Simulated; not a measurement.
# How well the gap of Rb2HfI3Cl3 (vacancy-ordered double perovskite-derived) (R3m) can be computed, part 2 of 2

Aim: a best estimate of the quasiparticle gap of Rb2HfI3Cl3 (vacancy-ordered double perovskite-derived) (R3m), with each correction and its cost laid out.

Density functionals, hybrids, G0W0, plane waves, PAW. Known limits of the many-body steps: not at the basis limit; no spin-orbit coupling; coarse k mesh.

So far. Step 3 (PBEsol bands): The gap is direct, at Γ. The relaxed cell has a = 7.651, c = 17.862 Å (conventional setting).

## 4. PBEsol+SOC

Spin-orbit coupling can split or shift the edges; a non-collinear run measures by how much.

This step: DFT, PBEsol with spin-orbit coupling, plane waves, PAW; PAW set soft_1.

input.yaml reads:

```yaml
crystal:
  lattice:
    - [3.8255677327, 2.2086925603, 5.9539453586]
    - [-3.8255677327, 2.2086925603, 5.9539453586]
    - [0.0, -4.4173851206, 5.9539453586]
  atoms:
    - { symbol: Rb, position: [0.2583926389, 0.2583926389, 0.2583926389] }
    - { symbol: Rb, position: [0.748512839, 0.748512839, 0.748512839] }
    - { symbol: Hf, position: [1.0094126719, 0.0094126719, 0.0094126719] }
    - { symbol: Cl, position: [0.2351233684, 0.7759403472, 0.2351233684] }
    - { symbol: Cl, position: [0.2351233684, 0.2351233684, 0.7759403472] }
    - { symbol: I, position: [0.743234569, 0.743234569, 0.2510256282] }
    - { symbol: I, position: [0.743234569, 0.2510256282, 0.743234569] }
    - { symbol: Cl, position: [0.7759403472, 0.2351233684, 0.2351233684] }
    - { symbol: I, position: [0.2510256282, 0.743234569, 0.743234569] }
kpoints:
  mp_grid: { grid: [4, 4, 4] }
  band_path:
    path:
      - [0.0, 0.0, 0.0]
      - [-0.5, -0.5, -0.5]
      - [-0.75, -0.5, -0.25]
      - [-0.5, -0.25, 0.25]
      - [-0.5, 0.0, 0.0]
      - [-0.375, 0.0, 0.375]
      - [-0.625, -0.375, 0.0]
      - [-0.5, -0.5, 0.0]
    npoints: 1
hamiltonian:
  xc: pbesol
  pseudopotentials: { kind: paw_fr, paw: { folder: soft_1 }, xc_functional: pbe }
scf:
  occupations: { method: fixed }
  n_extra_bands: 14
magnetization:
  noncollinear: true
  spin_orbit: true
output:
  eigenvalues: true
  forces: true
  stress: true
  write_density: true
  write_potential: true
  elf: true
  volumetric_format: npy
```

Launch:

```bash
$ dft run input.yaml --threads 3 --pin off --max-ram 92160MiB --backend cuda --events-out ev --progress --plain --runs-dir out --devices 1 --max-vram 13GiB
```

Numbers of over 12 decimals in the logs are rounded to 6 here.

The log of the run:

```text
[...]
GPUs: using 1 of 1 available (devices: 1).
[...]
non-collinear run that drives no moment, with spin-orbit: no starting moment large enough to seed its density (crystal.atoms[].spin), no starting occupations that ask for one, no magnetisation constraint and no magnetic field, so the semilocal B_xc is pinned to zero
[...]
k-point 0: bands = [... 112 lower, 5.2342, 5.2342, 5.5098, 5.5098, 7.3384, 7.3384, 7.3545, 7.3545, ... 10 higher]
  k-point 1: bands = [... 112 lower, 4.8372, 4.8619, 5.2219, 5.2389, 7.4612, 7.4890, 7.5381, 7.5394, ... 10 higher]
  k-point 2: bands = [... 112 lower, 4.4501, 4.4501, 5.1019, 5.1019, 7.5650, 7.5650, 7.6748, 7.6748, ... 10 higher]
  k-point 12: bands = [... 112 lower, 4.9889, 4.9889, 5.2986, 5.2986, 7.5315, 7.5315, 7.7189, 7.7189, ... 10 higher]
[key lines of the parts left out:]
SCF converged after 11 iterations
Magnetization: |M| = 0.0000 μB,  M = (+0.0000, +0.0000, +0.0000) μB
Free energy (F): -47554.579847 eV
Fermi energy:    5.509793 eV
P = ⅓ Tr σ = 1.2226 GPa (12.226 kbar)
```

Wall time 13 s (1 × NVIDIA H100 80GB HBM3 (shared by 6 runs) with 3 threads of AMD EPYC 7R13 (Zen 3), shared host); peak memory 1.6 GiB; 13 s of CPU time.

This step gave:

| Quantity | Value |
| --- | --- |
| pressure | 1.223 GPa |
| gap | 1.829 eV |
| valence top at | Γ |
| conduction bottom at | Γ |
| least direct gap | 1.829 eV |

The gap stands −0.37 eV against PBEsol.

## 5. HSE06

The screened hybrid is the usual rung above semilocal functionals: a quarter of exact exchange, cut off beyond a few ångström.

This step: DFT, HSE06, plane waves, PAW; PAW set soft_1.

Edit input.yaml of step 4 so:

```diff
@@ -16,3 +16,3 @@
 kpoints:
-  mp_grid: { grid: [4, 4, 4] }
+  mp_grid: { grid: [2, 2, 2] }
   band_path:
@@ -29,17 +29,8 @@
 hamiltonian:
-  xc: pbesol
-  pseudopotentials: { kind: paw_fr, paw: { folder: soft_1 }, xc_functional: pbe }
+  xc: hse06
+  pseudopotentials: { kind: paw, paw: { folder: soft_1 } }
 scf:
   occupations: { method: fixed }
-  n_extra_bands: 14
-magnetization:
-  noncollinear: true
-  spin_orbit: true
+  n_extra_bands: 7
 output:
   eigenvalues: true
-  forces: true
-  stress: true
-  write_density: true
-  write_potential: true
-  elf: true
-  volumetric_format: npy
```

The log of the run:

```text
[...]
GPUs: using 1 of 1 available (devices: 1).
[...]
davidson cushion auto → on  (no smearing: the cushion is to keep the highest requested band from converging to the state above it; pin scf.eigensolver.cushion to override)
concurrent solve slots: 2 of 3 are kept, ahead of what memory takes: no pass of the eigensolver takes more rounds on 2
[...]
GPU FFT provider: cuFFT
GPU libraries: cuBLAS 13.8.2, cuFFT 12.4.0, cuSOLVER 12.3.4
[...]
E sigma→0 (E₀):  -48070.243231 eV
Fermi energy:    4.683092 eV
[...]
--- Band table (eV) ---
  k-point 0: bands = [... 54 lower, 3.6360, 4.5375, 4.6831, 4.6831, 7.9218, 7.9229, 7.9229, 9.4395, ... 3 higher]
  k-point 1: bands = [... 54 lower, 3.5629, 3.6488, 3.6601, 4.4784, 8.1588, 8.2730, 8.2737, 10.5678, ... 3 higher]
  k-point 2: bands = [... 54 lower, 3.1370, 3.1966, 3.3906, 4.5505, 7.9558, 8.6417, 8.6682, 9.7227, ... 3 higher]
  k-point 3: bands = [... 54 lower, 2.9593, 4.3676, 4.4874, 4.4874, 8.0990, 8.3192, 8.3192, 10.5388, ... 3 higher]
[key lines of the parts left out:]
Free energy (F): -48070.243231 eV
```

Wall time 17 s (1 × NVIDIA H100 80GB HBM3 (shared by 6 runs) with 3 threads); peak memory 1.2 GiB; 31 s of CPU time.

This step gave:

- gap: 3.239 eV
- valence top at: Γ
- conduction bottom at: Γ
- least direct gap: 3.239 eV

The gap stands +1.04 eV against PBEsol.

## 6. G0W0, 2×2×2 mesh, 384 empty bands, screening to 68 eV, PAW set soft_1 files

Now the one-shot GW correction: screening in the RPA, then the self-energy of the levels asked for. This step takes PAW set soft_1 files.

This step: G0W0 on PBEsol, plane waves, PAW; PAW set soft_1.

Edit input.yaml of step 5 so:

```diff
@@ -17,20 +17,12 @@
   mp_grid: { grid: [2, 2, 2] }
-  band_path:
-    path:
-      - [0.0, 0.0, 0.0]
-      - [-0.5, -0.5, -0.5]
-      - [-0.75, -0.5, -0.25]
-      - [-0.5, -0.25, 0.25]
-      - [-0.5, 0.0, 0.0]
-      - [-0.375, 0.0, 0.375]
-      - [-0.625, -0.375, 0.0]
-      - [-0.5, -0.5, 0.0]
-    npoints: 1
 hamiltonian:
-  xc: hse06
-  pseudopotentials: { kind: paw, paw: { folder: soft_1 } }
+  xc: pbesol
+  pseudopotentials: { kind: paw, paw: { folder: soft_1 }, xc_functional: pbe }
 scf:
   occupations: { method: fixed }
-  n_extra_bands: 7
-output:
-  eigenvalues: true
+gw:
+  n_empty_bands: 384
+  ecut_chi: 68
+  qp_bands: [v3, c3]
+  qp_kpoints: band_edges
+  screening: { model: contour_deformation }
```

The log of the run:

```text
GPUs: using 1 of 1 available (devices: 1).
[...]
GPU FFT provider: cuFFT
GPU libraries: cuBLAS 13.8.2, cuFFT 12.4.0, cuSOLVER 12.3.4
Crystal: 9 atoms, lattice volume = 301.847 Å³
Basis set: ecut = 420 eV, 5893 PW (Γ)
Bands: 70, of which v1, the nominal top of the filled ones, is band 58 counted from 1 (57 counted from 0)
Symmetry: 6 space group operations
[...]
k-points: 4 of 8
[...]
1    57      4.3048   -18.2445     2.3533   -15.0695  0.7639     3.4630     3.4831  root
[...]
3    58      5.0323   -17.9174     1.9447   -15.2585  0.7763     4.3060     4.3182  root
     3    59      7.5519   -10.1644    -4.3713   -15.5898  0.7681     8.6364     8.6060  root
     3    60      7.7639   -10.5035    -4.4041   -15.9854  0.7644     8.8750     8.8417  root
     3    61      7.7639   -10.5035    -4.4041   -15.9854  0.7644     8.8750     8.8417  root
[key lines of the parts left out:]
SCF converged after 12 iterations
Free energy (F): -47526.252075 eV
Fermi energy:    5.231556 eV
```

Wall time 8 s (1 × NVIDIA H100 80GB HBM3 (shared by 6 runs) with 3 threads); peak memory 1.5 GiB.

Numbers from this step:

```yaml
bands_summed: 442
rpa_eps_infinity_on_this_mesh_eigenvalues: 3.957, 4.709, 4.709
plane_waves_in_the_screening_matrix: 381
g0w0_gap_on_the_mesh: 3.916 eV
k_of_the_valence_top: 0, 0, 0
k_of_the_conduction_bottom: 0, 0, 0
starting_gap_on_the_mesh: 2.161 eV
least_direct_g0w0_gap_on_the_computed_points: 3.916 eV
```

The gap on the mesh goes from 2.16 eV to 3.92 eV, a correction of +1.76 eV. Between the two edge states, bare exchange in place of the xc potential would open the gap by 8.00 eV, and correlation takes back 6.25 eV. The start differs from the 2.20 eV found before because the density comes from another mesh.

## 7. G0W0, 2×2×2 mesh, 1519 empty bands, screening to 170 eV, PAW set soft_1 files

Another rung: the empty bands reach about as high as the screening cutoff, so the two stay in balance.

Edit input.yaml of step 6 so:

```diff
@@ -23,4 +23,4 @@
 gw:
-  n_empty_bands: 384
-  ecut_chi: 68
+  n_empty_bands: 1519
+  ecut_chi: 170.0
   qp_bands: [v3, c3]
```

The log of the run:

```text
GPUs: using 1 of 1 available (devices: 1).
[...]
GPU FFT provider: cuFFT
GPU libraries: cuBLAS 13.8.2, cuFFT 12.4.0, cuSOLVER 12.3.4
Crystal: 9 atoms, lattice volume = 301.847 Å³
Basis set: ecut = 420 eV, 5893 PW (Γ)
Bands: 70, of which v1, the nominal top of the filled ones, is band 58 counted from 1 (57 counted from 0)
Symmetry: 6 space group operations
[...]
k-points: 4 of 8
[...]
GPU buffer pool allocated for 125000 grid points (all kernels)
[...]
SCF iter   1: F=—  HF=-47542.903949 eV  |F-HF|=—  |Δ(HF+E_count)|=         —  Δρ=1.21e-1  dr2=1.53e2  ethr=3.10e-3  ⟨swp⟩=4.0  Hψ=922  notcnv=0  defer=36
[...]
SCF iter  12: F=-47526.252075 eV  HF=-47526.252075 eV  |F-HF|=4.32e-8  |Δ(HF+E_count)|=   2.05e-8  Δρ=2.54e-6  dr2=3.03e-8  ethr=8.62e-11  ⟨swp⟩=17.0  Hψ=1531  notcnv=0
SCF 1 converged in 12 iterations: F = -47526.252075 eV  dr2 = 3.03e-8
[...]
WARN: eigensolver did not converge (k=3): 1 band(s) unlocked after 6 eigensolves, warm-restarted (20 sweeps on the last) at ethr=5.94e-11 eV (storage-precision floor; scheduled 1.00e-12 eV) (lowest unlocked band 1580, counted from 0; max residual 1.02e-4 eV among the unlocked bands, 1.02e-4 eV over every band; other slots of this pass that fall short are told together in one closing line; warning suppressed until the next SCF loop or pass starts)
G₀W₀ screening: q 1/4
[... further progress lines ...]
[...]
SCF converged after 12 iterations
Free energy (F): -47526.252075 eV
[...]
Internal energy: -47526.252075 eV  (E = F + TS)
E sigma→0 (E₀):  -47526.252075 eV
Fermi energy:    5.231556 eV
[...]
--- Band table (eV) ---
  k-point 0: bands = [... 54 lower, 4.2967, 5.1073, 5.2316, 5.2316, 7.3924, 7.3924, 7.3990, 8.8555, ... 8 higher]
  k-point 1: bands = [... 54 lower, 4.2061, 4.3027, 4.3048, 5.0298, 7.6035, 7.7144, 7.7235, 10.0280, ... 8 higher]
  k-point 2: bands = [... 54 lower, 3.7961, 3.8174, 4.0570, 5.1041, 7.4140, 8.0681, 8.0930, 9.2300, ... 8 higher]
  k-point 3: bands = [... 54 lower, 3.6318, 4.9355, 5.0323, 5.0323, 7.5519, 7.7639, 7.7639, 9.9720, ... 8 higher]
[...]
band pass: the eigensolver left bands unlocked in 1 slot; of largest residual, k=3: 1 band unlocked, the lowest band 1581 (counted from 1), max residual 1.02e-4 eV over all its bands; `*` marks the rows of those k-points, and any row can be off: every row's sums read bands of every k-point
[...]
0    56      5.1073   -18.0148     1.6891   -15.1552  0.7700     3.8987     3.9369  root
     0    57      5.2316   -18.1866     1.5724   -15.4761  0.7731     4.0593     4.0934  root
     0    58      5.2316   -18.1866     1.5724   -15.4761  0.7731     4.0593     4.0934  root
     0    59      7.3924    -9.9373    -4.5744   -15.2582  0.7669     8.1521     8.1389  root
     0    60      7.3924    -9.9373    -4.5744   -15.2582  0.7669     8.1521     8.1389  root
     0    61      7.3990    -9.9571    -4.5567   -15.2494  0.7667     8.1474     8.1346  root
     1    56      4.3027   -18.7870     1.9579   -15.6378  0.7635     3.0664     3.1115  root
     1    57      4.3048   -18.2445     1.9832   -15.0695  0.7601     3.0634     3.1130  root
     1    58      5.0298   -17.8835     1.5720   -15.1749  0.7722     3.8581     3.8933  root
     1    59      7.6035   -10.2221    -4.6904   -15.6679  0.7634     8.3729     8.3588  root
     1    60      7.7144   -10.4495    -4.7294   -15.9438  0.7605     8.4941     8.4792  root
     1    61      7.7235   -10.4340    -4.6995   -15.8847  0.7606     8.4888     8.4745  root
     2    56      3.8174   -16.7578     2.0050   -13.5595  0.7552     2.5701     2.6241  root
     2    57      4.0570   -18.6062     2.0274   -15.3819  0.7606     2.8126     2.8601  root
     2    58      5.1041   -17.9343     1.6152   -15.1735  0.7716     3.9227     3.9585  root
     2    59      7.4140    -9.9653    -4.6635   -15.3863  0.7653     8.1853     8.1714  root
     2    60      8.0681   -11.2678    -4.8543   -16.8939  0.7515     8.8561     8.8399  root
     2    61      8.0930   -11.3308    -4.8652   -16.9710  0.7511     8.8845     8.8681  root
     3    56      4.9355   -17.5652     1.6827   -14.7075  0.7694     3.7200     3.7604  root *
     3    57      5.0323   -17.9174     1.5362   -15.2585  0.7729     3.8758     3.9096  root *
     3    58      5.0323   -17.9174     1.5362   -15.2585  0.7729     3.8758     3.9096  root *
     3    59      7.5519   -10.1644    -4.6779   -15.5898  0.7639     8.3131     8.2994  root *
     3    60      7.7639   -10.5035    -4.7244   -15.9854  0.7599     8.5358     8.5212  root *
     3    61      7.7639   -10.5035    -4.7244   -15.9854  0.7599     8.5358     8.5212  root *
```

Run time: 21 s. Hardware: 1 × NVIDIA H100 80GB HBM3 (shared by 6 runs) with 3 threads; peak memory 3.4 GiB.

This step gave:

```
bands summed                                 : 1577
RPA ε∞ on this mesh (eigenvalues)            : 3.950, 4.701, 4.701
plane waves in the screening matrix          : 1507
q-points in the mesh                         : 8
G0W0 gap on the mesh                         : 4.041 eV
k of the valence top                         : 0, 0, 0
k of the conduction bottom                   : 0, 0, 0
starting gap on the mesh                     : 2.161 eV
Z at the valence top                         : 0.7731
Z at the conduction bottom                   : 0.7667
least direct G0W0 gap on the computed points : 4.041 eV
```

Against the run with 2×2×2 mesh, 384 empty bands, screening to 68 eV, PAW set soft_1 files, the gap moves by +0.13 eV.

Limits: finite bands, cutoff and mesh; no spin-orbit coupling; coarse k mesh. v1 is the top filled band, c1 the lowest empty one. Levels before and after the correction, in eV, zero at the valence-band top of each column:

```csv
,conduction bottom,valence top
Kohn-Sham,2.16,0.00
G0W0,4.04,0.00
```

```csv
,level,occupation,energy (eV)
Kohn-Sham,Γ v3,2,-0.124
Kohn-Sham,Γ v2-v1,2,0.000
Kohn-Sham,Γ c1-c2,0,2.161
Kohn-Sham,Γ c3,0,2.167
G0W0,Γ v3,2,-0.157
G0W0,Γ v2-v1,2,0.000
G0W0,Γ c1-c2,0,4.045
G0W0,Γ c3,0,4.041
```

How the two edges are built up, in eV (the quasiparticle level is the starting level plus Σx plus Σc less Vxc):

```csv
run,edge,start,Σx,Σc,Vxc,Z,QP
442 bands,valence top,5.23,-18.19,1.99,-15.48,0.78,4.51
442 bands,conduction bottom,7.40,-9.96,-4.26,-15.25,0.77,8.43
1577 bands,valence top,5.23,-18.19,1.57,-15.48,0.77,4.09
1577 bands,conduction bottom,7.40,-9.96,-4.56,-15.25,0.77,8.13
```

## 8. The ladder

Times are wall times on 1 × NVIDIA H100 80GB HBM3 (shared by 6 runs) with 3 threads of AMD EPYC 7R13 (Zen 3), shared host, good to a factor of about two. G0W0 rows are gaps on the mesh, lowered by the amount that the mesh misses the start's edges, a rough step that assumes the same correction there.

```csv
level,gap (eV),least direct gap (eV),time
PBEsol,2.20,2.20,7.8 s
PBEsol+SOC,1.83,1.83,13 s
HSE06,3.24,3.24,17 s
G0W0@PBEsol (384 empty bands),3.92,-,8 s
G0W0@PBEsol (1519 empty bands),4.04,-,21 s
```

## 9. Adding up the best estimate

```csv
term,eV,running total (eV)
"G0W0 on the mesh, top rung",4.041,4.041
"to the limit, by a line in one over the bands through the two top rungs",+0.049,4.090
"spin-orbit change, from PBEsol",−0.371,3.719
```

## 10. Summary of results

```yaml
pbesol_gap: 2.20 eV, direct
hse06: 3.24 eV
g0w0_top_rung_on_the_mesh: 4.04 eV
best_estimate_g0w0_pbesol_with_spin_orbit_change: 3.72 eV
gw_settings_of_the_top_rung: 2×2×2 mesh, 1519 empty bands, screening to 170 eV, PAW set soft_1 files
known_limits: one-shot GW, static lattice; one k mesh, untested; coarse k mesh
```

In words: The best estimate for G0W0@PBEsol is 3.72 eV, direct on the mesh, against 1.83 eV at the start (both with spin-orbit coupling). The limit rests on the two highest rungs, unchecked by another pair. Among the functionals HSE06 comes nearest: −0.85 eV from the estimate without its spin-orbit term (4.09 eV). All runs took 97 s, 30 % of it in G0W0. The 2×2×2 mesh is coarse for this cell (its supercell is 15 Å along the shortest edge). The RPA ε∞ on it, from the PBEsol start, is 3.95 and 4.70; such meshes misread the long-range screening, most where the gap is narrow.

[Paths, hosts, dates, memory and timing lines, banners, echoed tables and standing remarks are left out of the program output.]

[Logs are printed without paths, hosts, clocks, repeated set-up lines and the standing remarks that a program may print on its own settings, such as how far it seeks lower states.]

[Runs of the session that timed out or met a known fault of the program may be left out.]

[Cells called generated may have been cut or substituted from an entry of the Crystallography Open Database or the Materials Project.]

[Hosts, paths, dates, database ids (printed as entryN), source tags and the programs' standing remarks are cut or masked in the printed files.]
